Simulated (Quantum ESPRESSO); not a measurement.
## An isovalent swap in NaMgF₃: field gradients

Host, cell and atoms relaxed with PBE and no dispersion term (field gradients by a PBE PAW density (pw.x of a modified build of Quantum ESPRESSO, JTH datasets) with the all-electron reconstruction of Petrilli and co-workers, 30 Ha, k-mesh 6×6×6 through Γ):

```csv
site,site symmetry,Vzz (10²¹ V/m²),η_Q,∣C_Q∣ (MHz)
Na (atom 1),m-3m,0,–,0 (²³Na)
Mg (atom 2),m-3m,0,–,0 (²⁵Mg)
"F (atoms 3, 4, 5)",4/mmm,3.47,0.00,–
```

Its cell: a = b = c = 3.961 Å, α = β = γ = 90.00°.

Changed cell (atom 3 is the new one; 30 Ha, k-mesh 6×6×6 through Γ):

```yaml
crystal:
  lattice:
    - [3.95844, 0.00000, 0.00000]
    - [0.00000, 3.95844, 0.00000]
    - [0.00000, 0.00000, 5.14490]
  atoms:
    - { symbol: Na, position: [0.00000, 0.00000, 0.00000] }
    - { symbol: Mg, position: [0.50000, 0.50000, 0.50000] }
    - { symbol: Cl, position: [0.50000, 0.50000, 0.00000] }
    - { symbol: F, position: [0.00000, 0.50000, 0.50000] }
    - { symbol: F, position: [0.50000, 0.00000, 0.50000] }
```
The cell was made here from a computed Materials Project entry: one of 3 F replaced by Cl, cell and atoms relaxed (PBE without dispersion, pw.x of Quantum ESPRESSO, symmetry kept). The parent is NaMgF3 in Pm-3m; whether this form has been observed was not checked. The swapped cell is a model, not a known phase. Stability against distortions was not tested.

Quadrupole moments taken as inputs (sizes, barn, from the tables of PySCF and pymatgen): ²³Na 0.104, ²⁵Mg 0.199, ³⁵Cl 0.0817.

Convention: |Vzz| is the largest principal value, η_Q = (Vxx − Vyy)/Vzz, |C_Q| = |eQVzz/h|. Cores are frozen. Against all-electron runs on small test molecules, this scheme's |Vzz| missed by −3 to −9 % on Cl, −6 to +4 % (−29 % in KF) on F. Na, Mg had no test against all-electron runs.

**Question.** What do the sites of the changed cell show?

**Answer.** 
```tsv
site	distance to atom 3 (Å)	Vzz (10²¹ V/m²)	η_Q	∣C_Q∣ (MHz)
Na (atom 1)	2.80	0.87	0.00	2.20
Mg (atom 2)	2.57	3.17	0.00	15.2
Cl (atom 3)	–	2.85	0.00	5.63
F (atoms 4, 5)	3.25	5.45	0.53	–
```
The swap repeats in every cell, so this is an ordered compound and not a dilute impurity.
